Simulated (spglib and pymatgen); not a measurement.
Simulated powder pattern, Cu Kα, λ = 1.54184 Å (kinematic, ideal powder, no thermal factors, no anomalous dispersion; the 14 strongest lines at most, above 1 %, up to 2θ = 90°):

| 2θ (°) | I/Imax (%) |
|---|---|
| 12.06 | 25 |
| 24.27 | 42 |
| 25.23 | 24 |
| 25.54 | 18 |
| 27.82 | 100 |
| 28.84 | 27 |
| 29.06 | 36 |
| 33.57 | 20 |
| 36.35 | 27 |
| 36.75 | 15 |
| 44.26 | 29 |
| 44.64 | 32 |
| 45.21 | 17 |
| 53.29 | 13 |

### Question
To which candidate does the pattern belong?
(A) La2Be2O5, C2/c (No. 15), a = 7.5948 Å, b = 7.3827 Å, c = 7.4579 Å, α = γ = 90.00°, β = 91.07°
(B) EuCO3, Pnma (No. 62), a = 5.9435 Å, b = 5.1097 Å, c = 8.4149 Å, α = β = γ = 90.00°
(C) LaCO, C2/m (No. 12), a = 7.0911 Å, b = 4.0111 Å, c = 7.3673 Å, α = γ = 90.00°, β = 95.30°
(D) MnCO3, P-1 (No. 2), a = 3.8514 Å, b = 4.8673 Å, c = 6.2000 Å, α = 89.54°, β = 73.79°, γ = 89.89°

### Answer
C, LaCO, C2/m (No. 12), a = 7.0911 Å, b = 4.0111 Å, c = 7.3673 Å, α = γ = 90.00°, β = 95.30°

Other candidates: La2Be2O5, DFT-relaxed, Materials Project mp-28072; EuCO3, DFT-relaxed, Materials Project mp-554518; MnCO3, DFT-relaxed, Materials Project mp-1078473.

The structure is the DFT-relaxed one (GGA, GGA+U or r2SCAN) of Materials Project entry mp-27311. (spglib and pymatgen; tolerance 0.01 Å.)
